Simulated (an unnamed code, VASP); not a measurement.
# Cross-check of AlTe (Al2Te2 bilayer, AA') between VASP and the unnamed code

Wanted: the spread between two codes on one cell, functional and k mesh. Of the first pair: The structure shown is the start of the unnamed-code relaxation below; VASP solves that cell, so the two are compared at the walk's first step.

Method: plane waves, with VASP 6.6.1 beside it; LDA, in the unnamed code.

## (1) The structure

The cell holds 8 atoms: 4 Te and 4 Al. Its edges and angles: a = 4.087 Å, b = 4.087 Å, c = 56.394 Å, α = 90.0°, β = 90.0°, γ = 120.0°. Vacuum lies along c.

## (2) the unnamed code: relaxation, LDA

The unnamed code runs on its default PAW (the set named soft_2) files.

The two programs are compared at the cell with which this relaxation starts, whose forces are those of its first step.

Input file input.yaml:

```yaml
crystal:
  lattice:
    - [4.0872, 0.0, 0.0]
    - [-2.0436, 3.5396190303, 0.0]
    - [0.0, 0.0, 56.3936775832]
  atoms:
    - { symbol: Te, position: [0.3333333333, 0.6666666667, 0.387454781] }
    - { symbol: Al, position: [0.0, 0.0, 0.407641785] }
    - { symbol: Al, position: [0.0, 0.0, 0.450554397] }
    - { symbol: Te, position: [0.3333333333, 0.6666666667, 0.470741401] }
    - { symbol: Te, position: [0.0, 0.0, 0.529258599] }
    - { symbol: Al, position: [0.3333333333, 0.6666666667, 0.549445603] }
    - { symbol: Al, position: [0.3333333333, 0.6666666667, 0.592358215] }
    - { symbol: Te, position: [0.0, 0.0, 0.612545219] }
  periodic: [true, true, false]
kpoints:
  mp_grid: { grid: [12, 12, 1] }
hamiltonian:
  xc: lda
scf:
  occupations: { method: fermi_dirac, width: 0.05 }
  convergence: { dr2_threshold: 1.0e-09 }
relax:
  f_tol: 0.004
  max_steps: 90
  cell: {}
output:
  write_potential: true
  write_density: true
  volumetric_format: npy
```

Command:

```
$ dft run input.yaml --threads 4 --pin off --max-ram 12288MiB --backend cpu --events-out ev --progress --plain --runs-dir out
```

Numbers of over 12 decimals in the logs are rounded to 6 here.

The log of the run:

```text
Warning: relax.cell: scf.convergence.dr2_threshold = 1e-9 eV is looser than the 1.55338900199e-10 eV advised for a relaxation that steers and ends on the stress (1e-10 eV for each atom of the cell: 8, times the square of relax.cell.stress_2d_tol = 0.05 N/m over 22.7 Å (the atoms' height at the walk's start and 5 Å past either face), 2.203e-2 GPa, over a crystal's default 0.05). What an SCF threshold leaves in a stress goes as its square root, and in the free energy as the threshold itself, and one threshold admits the most on a small cell: [figures from the program's tests cut] Set scf.convergence.dr2_threshold to 1.55338900199e-10 eV or tighter. [rest of the remark cut]
Engine: dft, aarch64-unknown-linux-gnu
Pseudopotentials: kind: paw
Pseudopotential: Te, paw, valence charge 16, recommended cutoff 420 eV (normal), Te.paw
Pseudopotential: Al, paw, valence charge 3, recommended cutoff 420 eV (normal), Al.paw
Functional definition: SPW92
  exchange = slater_x
  correlation = pw_c
Crystal: 8 atoms, lattice volume = 815.855 Å³
Basis set: ecut = 420 eV, 15873 PW (Γ)
Bands: 46, of which v1, the nominal top of the filled ones, is band 38 counted from 1 (37 counted from 0)
Symmetry: 12 space group operations
Space group: P-3m1 (ITA 164), of the structure as read, at distance tolerance 9.3e-5 Å
k-points: 19 of 144
Non-local potential: Te, projectors of the file, l = 0: 2, l = 1: 2, l = 2: 2, l = 3: 2
Non-local potential: Al, projectors of the file, l = 0: 2, l = 1: 2, l = 2: 1
PAW form: soft (Blöchl's): semilocal exchange-correlation on the pseudo side does not see the compensation charge
PAW frozen core: Te, regenerated for the run's functional, and the local potential with it (the file was generated under x = pbe(κ = 0.804, μ = 0.219515), c = pbe(β = 0.066725))
PAW frozen core: Al, regenerated for the run's functional, and the local potential with it (the file was generated under x = pbe(κ = 0.804, μ = 0.219515), c = pbe(β = 0.066725))
PAW one-centre angular grid: Te, 590 points (default); XC on 64 Gauss nodes
PAW one-centre angular grid: Al, 110 points (default); XC on 64 Gauss nodes
Initial density: superposition of atomic densities (neutral atoms: chi_scale 0, normalization atom), corrected by the library's trained network
Initial wavefunctions: pseudopotential atomic-orbital guess
Functional: x = slater, c = lda
SCF iter   1: F=—  HF=-29362.484541 eV  |F-HF|=—  |Δ(HF+E_count)|=         —  Δρ=2.22e-3  dr2=3.67e-2  ethr=1.77e-3  ⟨swp⟩=16.3  Hψ=5503  notcnv=0  defer=2
preconditioner: auto → Resta (q_TF=auto, 1.837 Å⁻¹)  ε∞=2.0  [insulator: Δε(μ)=0.786 eV  Ē_g=7.917 eV  σ=0.050 eV  W_gap=1.00  n_scr=86 (ndim 8)  ℏωp=7.8 eV  f_vac=0.700  D(μ)=0.00/eV (n_scr^D=0)  ε∞_Penn≈2.0  vacuum switching on, ρ_ref=4.5e-3 e/Å³]
SCF iter   2: F=—  HF=-29362.479274 eV  |F-HF|=—  |Δ(HF+E_count)|=   5.27e-3  Δρ=1.16e-3  dr2=8.86e-3  ethr=4.83e-5  ⟨swp⟩=4.1  Hψ=2357  notcnv=0  defer=31
SCF iter   3: F=—  HF=-29362.478271 eV  |F-HF|=—  |Δ(HF+E_count)|=   1.00e-3  Δρ=5.35e-4  dr2=2.72e-3  ethr=1.17e-5  ⟨swp⟩=3.9  Hψ=1914  notcnv=0  defer=31
SCF iter   4: F=—  HF=-29362.478211 eV  |F-HF|=—  |Δ(HF+E_count)|=   5.99e-5  Δρ=9.13e-5  dr2=2.31e-4  ethr=3.58e-6  ⟨swp⟩=2.9  Hψ=1244  notcnv=0  defer=31
SCF iter   5: F=—  HF=-29362.478193 eV  |F-HF|=—  |Δ(HF+E_count)|=   1.79e-5  Δρ=4.56e-5  dr2=1.66e-4  ethr=3.04e-7  ⟨swp⟩=3.2  Hψ=1587  notcnv=0  defer=31
SCF iter   6: F=—  HF=-29362.478176 eV  |F-HF|=—  |Δ(HF+E_count)|=   1.72e-5  Δρ=1.93e-5  dr2=7.18e-6  ethr=2.18e-7  ⟨swp⟩=2.6  Hψ=1159  notcnv=0  defer=31
SCF iter   7: F=—  HF=-29362.478177 eV  |F-HF|=—  |Δ(HF+E_count)|=   7.33e-7  Δρ=6.45e-6  dr2=1.28e-6  ethr=9.44e-9  ⟨swp⟩=3.4  Hψ=1574  notcnv=0  defer=31
SCF iter   8: F=—  HF=-29362.478258 eV  |F-HF|=—  |Δ(HF+E_count)|=   8.15e-5  Δρ=1.54e-6  dr2=4.54e-8  ethr=1.69e-9  ⟨swp⟩=2.6  Hψ=1158  notcnv=0  defer=30
SCF iter   9: F=—  HF=-29362.478258 eV  |F-HF|=—  |Δ(HF+E_count)|=   2.72e-8  Δρ=2.73e-7  dr2=1.23e-9  ethr=5.97e-11  ⟨swp⟩=3.5  Hψ=1883  notcnv=0  defer=30
SCF iter  10: F=-29362.478258 eV  HF=-29362.478258 eV  |F-HF|=1.31e-10  |Δ(HF+E_count)|=  8.40e-10  Δρ=6.19e-8  dr2=1.03e-10  ethr=1.32e-12  ⟨swp⟩=11.5  Hψ=6048  notcnv=0
SCF 1 converged in 10 iterations: F = -29362.478258 eV  dr2 = 1.03e-10
[...]
preconditioner: auto → Resta (q_TF=auto, 1.847 Å⁻¹)  ε∞=2.0  [insulator: Δε(μ)=1.217 eV  Ē_g=7.791 eV  σ=0.050 eV  W_gap=1.00  n_scr=74 (ndim 8)  ℏωp=7.9 eV  f_vac=0.684  D(μ)=0.00/eV (n_scr^D=0)  ε∞_Penn≈2.0  vacuum switching on, ρ_ref=4.4e-3 e/Å³]
SCF iter   2: F=—  HF=-29362.770722 eV  |F-HF|=—  |Δ(HF+E_count)|=   8.37e-5  Δρ=7.75e-6  dr2=1.43e-7  ethr=4.61e-10  ⟨swp⟩=4.6  Hψ=2345  notcnv=0
SCF iter   3: F=—  HF=-29362.770723 eV  |F-HF|=—  |Δ(HF+E_count)|=   6.60e-8  Δρ=2.65e-6  dr2=1.76e-7  ethr=1.89e-10  ⟨swp⟩=3.9  Hψ=2059  notcnv=0
SCF iter   4: F=—  HF=-29362.770723 eV  |F-HF|=—  |Δ(HF+E_count)|=   2.63e-8  Δρ=1.02e-6  dr2=1.90e-9  ethr=1.89e-10  ⟨swp⟩=2.5  Hψ=1127  notcnv=0
SCF iter   5: F=-29362.770723 eV  HF=-29362.770723 eV  |F-HF|=7.42e-10  |Δ(HF+E_count)|=   1.26e-9  Δρ=1.27e-7  dr2=3.52e-10  ethr=1.32e-12  ⟨swp⟩=18.3  Hψ=7257  notcnv=0
SCF 8 converged in 5 iterations: F = -29362.770723 eV  dr2 = 3.52e-10
relax step   8: F+E_penalty+E_count = -29362.77072251 eV  Δ(F+E_penalty+E_count) = +1.474e-3 eV  max|allowed force component| = 2.920e-3 eV/Å  Δτ_max = 0.0000 Å  P = +0.002 N/m  Ω = 790.231 Å³  fix = [c, alpha, beta]  reactions: c +0.000 N/m  stress off target by 2.16e-3 N/m on what of the cell is left free  SCF on the basis re-selected at this cell (its energy is not comparable with the rows above)  (5 SCF iters)
basis re-selected at this cell: Δ(F+E_penalty+E_count) = +1.474e-3 eV, ΔP = -0.012 N/m vs the last step (what re-selecting the basis moved, of the pressure what is left beyond the Pulay correction that the steps carried, after the strain that the cell walked since its last selection, with what the two solves' SCF thresholds leave and, on support functions, any second-order correction that the steps lacked; it is no measure of the basis error at this ecutwfc). The dense FFT grid was sized anew with the basis: this SCF ran on 27×27×384 points, the steps before it on 30×30×384, so part of this shift can come from that change (see relax.cell in the input reference). [rest of the remark cut]
WARN: The output density's exchange-correlation potential varies sharply where the density is thin. Do not read a vacuum level from v_tot or v_xc, or from such a field of the output density. On a cell that repeats whose density bears no net charge and no dipole along the vacuum's axis use v_es (v_loc + v_h of the components); under efield.dipole_correction with no amplitude use v_es + v_field, which holds any externa [...]
SCF converged after 5 iterations
Free energy (F): -29362.770723 eV
Harris-Foulkes:  -29362.770723 eV  (|F-HF|=7.42e-10)
Internal energy: -29362.770722 eV  (E = F + TS)
E sigma→0 (E₀):  -29362.770722 eV
Entropy (-TS):   -0.000001 eV (-0.000 meV/atom)
Fermi energy:    -4.543624 eV
--- Per-component energies (eV) ---
  E_band       = -2016.181390
  E_kinetic    = 816.385442
  E_local      = -321700.801784  (includes V_loc(G=0)·N_el)
  E_nonlocal   = -1172.399448
  E_hartree    = 161061.704148
  E_xc         = -650.206920
  E_vxc        = -533.433844  (∫ρ·V_xc dr)
  E_paw        = -19815.158994  (= ΣΔE_a)
  E_vpaw       = -1549.333193  (= ΣTr[D̂ρ^β])
  E_aug_tail   = -0.000762  (compensation charges beyond the density's cutoff)
  E_ewald      = 152094.770086
  E_core_change = 2.937511  (= ΣΔE_core)
  E_smearing   = -0.000001  (= −TS)
  E_closure    = 0.000000  (closes the sum)
  Σ components = -29362.770723   (vs F -29362.770723, Δ=0.00e0)
--- Forces (eV/Å), atoms counted from 1 ---
  atom   1  Te    -0.00000000    -0.00000000    -0.00228779
  atom   2  Al    -0.00000000    -0.00000000    -0.00114995
  atom   3  Al     0.00000000    -0.00000000     0.00004192
  atom   4  Te    -0.00000000    -0.00000000     0.00292038
  atom   5  Te     0.00000000     0.00000000    -0.00292038
  atom   6  Al     0.00000000     0.00000000    -0.00004192
  atom   7  Al     0.00000000     0.00000000     0.00114995
  atom   8  Te     0.00000000     0.00000000     0.00228779
  max |Σ_I F_I| component: 4.34e-19 eV/Å
--- 2D stress c σ (N/m, compression-positive) ---
        0.002163      -0.000000       0.000000
       -0.000000       0.002163      -0.000000
        0.000000      -0.000000       0.000000
  P = ½ c Tr σ = 0.0022 N/m
--- Band table (eV; the first three rows and the last of 19) ---
  k-point 0: bands = [... 34 lower, -5.8959, -5.8227, -5.8227, -5.2056, -2.9606, -2.6670, -2.6561, -2.5475, ... 4 higher]
  k-point 1: bands = [... 34 lower, -6.0114, -5.9298, -5.8187, -5.1721, -2.5023, -2.3761, -2.3104, -2.2378, ... 4 higher]
  k-point 2: bands = [... 34 lower, -6.2903, -6.1945, -5.7688, -5.2564, -2.8483, -2.7097, -2.1755, -2.1508, ... 4 higher]
  k-point 18: bands = [... 34 lower, -7.0198, -7.0198, -6.6598, -6.6598, -3.9556, -3.6500, -2.3802, -2.3802, ... 4 higher]
  the weakly bound empty levels are not read free of the cell's end (no_gap_told)
--- Relaxed structure (7 steps of the walk, 7 accepted, 1 SCFs on fresh bases) ---
  F+E_penalty+E_count = -29362.77072251 eV   max|allowed force component| = 2.920e-3 eV/Å   (the final SCF, on the basis selected at the relaxed cell)
  cell:  # Å, volume = 790.2314 Å³
    - [4.022505, 0.0, 0]
    - [-2.011253, 3.483592, 0]
    - [0, 0, 56.3936775832]
  atoms:
    - { symbol: Te, position: [0.333333, 0.666667, 0.379529] }
    - { symbol: Al, position: [-4.469997914555147e-19, -5.088522196306341e-17, 0.402159] }
    - { symbol: Al, position: [3.3545663152996306e-18, -5.088522196306341e-17, 0.447220] }
    - { symbol: Te, position: [0.333333, 0.666667, 0.469935] }
    - { symbol: Te, position: [1.0678119515469329e-17, -5.088522196306338e-17, 0.530065] }
    - { symbol: Al, position: [0.333333, 0.666667, 0.552780] }
    - { symbol: Al, position: [0.333333, 0.666667, 0.597841] }
    - { symbol: Te, position: [2.3270687603397327e-17, -5.088522196306338e-17, 0.620471] }
```

It took 72 s on 4 threads of Arm Neoverse V2, shared host; peak memory 1.5 GiB.

Reading the cycles: dr2 is the Hartree energy of the density residual (eV), the measure of convergence; HF is the Harris–Foulkes estimate of the energy, which meets the free energy F at convergence.

[end of part 1 of 2]

[Lines on the potential files, build, host, timing and source positions are cut from VASP's logs without a mark.]

[Logs are printed without paths, hosts, clocks, repeated set-up lines and the standing remarks that a program may print on its own settings, such as how far it seeks lower states.]

[Hosts, paths, dates, database ids (printed as entryN), source tags and the programs' standing remarks are cut or masked in the printed files.]

[VASP runs that did not converge can be left out without a line of their own.]
